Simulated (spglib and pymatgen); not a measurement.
**NdClO in P4/nmm**

```cif
data_Cl2Nd2O2
_chemical_formula_sum 'Nd2 Cl2 O2'
_space_group_name_H-M_alt 'P4/nmm :1'
_space_group_IT_number 129
_space_group_name_Hall 'P 4ab 2ab -1ab'
_cell_length_a 4.04899
_cell_length_b 4.04899
_cell_length_c 6.78905
_cell_angle_alpha 90.000
_cell_angle_beta 90.000
_cell_angle_gamma 90.000
loop_
_space_group_symop_operation_xyz
  'x, y, z'
  '-y+1/2, x+1/2, z'
  '-x, -y, z'
  'y+1/2, -x+1/2, z'
  'x+1/2, -y+1/2, -z'
  '-y, -x, -z'
  '-x+1/2, y+1/2, -z'
  'y, x, -z'
  '-x+1/2, -y+1/2, -z'
  'y, -x, -z'
  'x+1/2, y+1/2, -z'
  '-y, x, -z'
  '-x, y, z'
  'y+1/2, x+1/2, z'
  'x, -y, z'
  '-y+1/2, -x+1/2, z'
loop_
_atom_site_label
_atom_site_type_symbol
_atom_site_symmetry_multiplicity
_atom_site_Wyckoff_symbol
_atom_site_fract_x
_atom_site_fract_y
_atom_site_fract_z
_atom_site_occupancy
Nd1 Nd 2 c 0.50000 0.00000 0.17407 1
Cl1 Cl 2 c 0.00000 0.50000 0.37212 1
O1 O 2 a 0.00000 0.00000 0.00000 1
```

Question: Describe the stacking of atomic layers parallel to (101) and the surface mesh of an ideal cut.

Answer: Surface mesh 4.049 Å × 7.905 Å, angle 90.0°, area 32.01 Å². The stacking repeats (up to a lateral shift) every 3.477 Å. Layers (atoms within 0.1 Å grouped), per mesh:

| layer | height (Å) | atoms | gap to next (Å) |
|---|---|---|---|
| 1 | 0.00 | Cl | 0.44 |
| 2 | 0.44 | O | 0.61 |
| 3 | 1.05 | Nd | 0.53 |
| 4 | 1.58 | Nd | 0.61 |
| 5 | 2.18 | O | 0.44 |
| 6 | 2.63 | Cl | 0.85 |

Coordinates from mp-23058 of the Materials Project (computed, not measured). By spglib and pymatgen, symprec 0.01 Å.
